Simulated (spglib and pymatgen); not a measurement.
Input:

```
CELL_PARAMETERS angstrom
      6.50421     0.00000     0.00000
     -3.25210     5.63281     0.00000
      0.00000     0.00000     3.35038
ATOMIC_POSITIONS crystal
  Mg 0.00000 0.00000 0.00000
  Co 0.19945 0.80055 0.50000
  Co 0.60110 0.80055 0.50000
  Co 0.19945 0.39890 0.50000
  Co 0.53536 0.07072 0.00000
  Co 0.53536 0.46464 0.00000
  Co 0.92928 0.46464 0.00000
  P  0.81471 0.18529 0.50000
  P  0.37058 0.18529 0.50000
  P  0.81471 0.62942 0.50000
  P  0.33333 0.66667 0.00000
```

### Question
What is the symmetry of this crystal? Give space group, standard cell and sites.

### Answer
Hexagonal, point group -6m2, Pearson symbol hP11; the primitive cell holds 11 atoms. Sites, in one of the equivalent choices of origin:

Space group P-6m2 (No. 187); a = b = 6.5042 Å, c = 3.3504 Å, α = β = 90.00°, γ = 120.00°

```
atom  site  symmetry       x       y       z
----  ----  --------  ------  ------  ------
Mg      1a      -6m2  0.0000  0.0000  0.0000
Co      3k       mm2  0.1995  0.3989  0.5000
Co      3j       mm2  0.5354  0.0707  0.0000
P       3k       mm2  0.3706  0.1853  0.5000
P       1c      -6m2  0.3333  0.6667  0.0000
```

Coordinates from mp-10924 of the Materials Project (computed, not measured). Analysis: spglib and pymatgen, 0.01 Å.
